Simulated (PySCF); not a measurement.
CH6O2Si2. Atoms are numbered in the order given.

```xyz
11

O      2.3801    -0.7825     0.1773
C      1.3761    -0.1400     0.0125
O      1.3373     1.2003     0.1968
Si    -0.3400    -0.8333    -0.5439
Si    -1.9788     0.5783     0.3289
H      2.2325     1.4791     0.4603
H     -0.3439    -0.8316    -2.0350
H     -0.4372    -2.2326    -0.0476
H     -1.7819     0.6994     1.8025
H     -1.8590     1.9225    -0.3029
H     -3.3423     0.0306     0.0649
```
Charge 0, spin multiplicity 1.

Geometry: ωB97X-D3(BJ)/def2-SVP. The values are those of a single conformer.

Method: PBE/pcSseg-1 (PySCF).

GIAO shieldings, no solvent; atoms listed in one row are averaged. δ = σ(ref) − σ: ¹⁷O against H2O (σ = 334.3 ppm); ¹³C against TMS (σ = 182.0 ppm); ²⁹Si against TMS (σ = 335.4 ppm); ¹H against TMS (σ = 31.49 ppm), references at their B3LYP-D3(BJ)/def2-TZVP geometries, non-relativistic.

Computed chemical shifts:
```tsv
nucleus	atoms	count	δ (ppm)
¹⁷O	O1	1	519.2
¹⁷O	O3	1	264.5
¹³C	C2	1	178.9
²⁹Si	Si4	1	-84.0
²⁹Si	Si5	1	-112.0
¹H	H6	1	6.31
¹H	H7	1	4.70
¹H	H8	1	4.36
¹H	H9, H10, H11	3	3.95
```
